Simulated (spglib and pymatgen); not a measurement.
```cif
data_S12Ta4Tl4
_chemical_formula_sum 'Ta4 Tl4 S12'
_space_group_name_H-M_alt 'Pnma'
_space_group_IT_number 62
_space_group_name_Hall '-P 2ac 2n'
_cell_length_a 9.36355
_cell_length_b 3.52053
_cell_length_c 14.44186
_cell_angle_alpha 90.000
_cell_angle_beta 90.000
_cell_angle_gamma 90.000
loop_
_atom_site_label
_atom_site_type_symbol
_atom_site_symmetry_multiplicity
_atom_site_Wyckoff_symbol
_atom_site_fract_x
_atom_site_fract_y
_atom_site_fract_z
_atom_site_occupancy
Ta1 Ta 4 c 0.15999 0.25000 0.57010 1
Tl1 Tl 4 c 0.47823 0.25000 0.32776 1
S1 S 4 c 0.02165 0.25000 0.40162 1
S2 S 4 c 0.24748 0.75000 0.21324 1
S3 S 4 c 0.19332 0.25000 0.00031 1
```

How many optical modes are there at Γ, of which symmetry, and which show in IR and Raman spectra?

Point group mmm, 20 atoms in the primitive cell, 60 modes. Γ = 10Ag + 5B1g + 10B2g + 5B3g + 5Au + 10B1u + 5B2u + 10B3u. Acoustic: B1u + B2u + B3u. IR active: 9B1u + 4B2u + 9B3u. Raman active: 10Ag + 5B1g + 10B2g + 5B3g. Silent: 5Au. (Labels as in phonopy's character tables, standard setting.)

Structure: Materials Project mp-10795, relaxed with DFT. Worked out with spglib and pymatgen to 0.01 Å.
